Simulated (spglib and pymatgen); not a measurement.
# CsNiCl3: one structure

```cif
data_Cl6Cs2Ni2
_chemical_formula_sum 'Cs2 Ni2 Cl6'
_space_group_name_H-M_alt 'P63/mmc'
_space_group_IT_number 194
_space_group_name_Hall '-P 6c 2c'
_cell_length_a 7.20878
_cell_length_b 7.20878
_cell_length_c 5.94015
_cell_angle_alpha 90.000
_cell_angle_beta 90.000
_cell_angle_gamma 120.000
loop_
_atom_site_label
_atom_site_type_symbol
_atom_site_symmetry_multiplicity
_atom_site_Wyckoff_symbol
_atom_site_fract_x
_atom_site_fract_y
_atom_site_fract_z
_atom_site_occupancy
Cs1 Cs 2 d 0.66667 0.33333 0.25000 1
Ni1 Ni 2 a 0.00000 0.00000 0.00000 1
Cl1 Cl 6 h 0.15205 0.30410 0.25000 1
```

### Question
With the formal charges Cs +1, Ni +2, Cl -1, give the electrostatic site potentials and the Ewald energy per formula unit.

### Answer
Ewald energy -34.83 eV per CsNiCl3 (-3361 kJ/mol). Potentials: Cs (2d) -7.85 V, Ni (2a) -16.04 V, Cl (6h) 9.91 V (zero of potential: the cell average). This is the point-charge term alone, without repulsion, polarisation or covalency.

The structure is the DFT-relaxed one (GGA, GGA+U or r2SCAN) of Materials Project entry mp-22950. Analysis: spglib and pymatgen, 0.01 Å.
